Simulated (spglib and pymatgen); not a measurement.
Space group Cmmm (No. 65); a = 7.806 Å, b = 7.950 Å, c = 7.808 Å, α = β = γ = 90.00°

```
atom  site  symmetry       x       y       z
----  ----  --------  ------  ------  ------
Ba      4i       m2m  0.0000  0.2457  0.0000
Tb      4j       m2m  0.5000  0.2653  0.5000
Mn      8o       .m.  0.2514  0.0000  0.2583
O       8m       ..2  0.2500  0.2500  0.2868
O       4g       2mm  0.2717  0.0000  0.0000
O       4h       2mm  0.3100  0.5000  0.5000
O       4l       mm2  0.0000  0.5000  0.3131
O       4k       mm2  0.0000  0.0000  0.2386
```

**Question.** Which reflections appear in the electron diffraction pattern down [210]?

**Answer.** one of each Friedel pair, out to 0.77 1/Å (kinematic intensities, thin crystal, no double diffraction; above 0.5 % of the strongest):

| hkl | g (1/Å) | d (Å) | I (%) |
|---|---|---|---|
| 002 | 0.256 | 3.904 | 8.8 |
| 003 | 0.384 | 2.603 | 4.1 |
| 004 | 0.512 | 1.952 | 100 |
| 2 -4 0 | 0.565 | 1.771 | 1.3 |
| 2 -4 2 | 0.620 | 1.613 | 30 |
| 2 -4 -2 | 0.620 | 1.613 | 30 |
| 005 | 0.640 | 1.562 | 2.9 |
| 2 -4 4 | 0.762 | 1.312 | 0.6 |
| 2 -4 -4 | 0.762 | 1.312 | 0.6 |
| 006 | 0.768 | 1.301 | 5.0 |

Structure: Materials Project mp-558858, relaxed with DFT. Worked out with spglib and pymatgen to 0.01 Å.
